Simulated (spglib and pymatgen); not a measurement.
```cif
data_Al4B4Ru6
_chemical_formula_sum 'Al4 B4 Ru6'
_space_group_name_H-M_alt 'Cmmm'
_space_group_IT_number 65
_space_group_name_Hall '-C 2 2'
_cell_length_a 3.03895
_cell_length_b 17.82633
_cell_length_c 2.94262
_cell_angle_alpha 90.000
_cell_angle_beta 90.000
_cell_angle_gamma 90.000
loop_
_atom_site_label
_atom_site_type_symbol
_atom_site_symmetry_multiplicity
_atom_site_Wyckoff_symbol
_atom_site_fract_x
_atom_site_fract_y
_atom_site_fract_z
_atom_site_occupancy
Al1 Al 4 j 0.50000 0.07903 0.50000 1
B1 B 4 j 0.50000 0.22236 0.50000 1
Ru1 Ru 4 i 0.00000 0.17495 0.00000 1
Ru2 Ru 2 a 0.00000 0.00000 0.00000 1
```

Task: Describe the stacking of atomic layers parallel to (110) and the surface mesh of an ideal cut.

Result: Surface mesh 2.943 Å × 9.042 Å, angle 90.0°, area 26.61 Å². The stacking repeats (up to a lateral shift) every 2.996 Å. Layers (atoms within 0.1 Å grouped), per mesh:

```tsv
layer	height (Å)	atoms	gap to next (Å)
1	0.00	Ru	0.52
2	0.52	Ru	0.31
3	0.83	B	0.43
4	1.26	Al	0.47
5	1.73	Al	0.43
6	2.16	B	0.31
7	2.47	Ru	0.52
```

The structure is the DFT-relaxed one (GGA, GGA+U or r2SCAN) of Materials Project entry mp-29674. (spglib and pymatgen; tolerance 0.01 Å.)
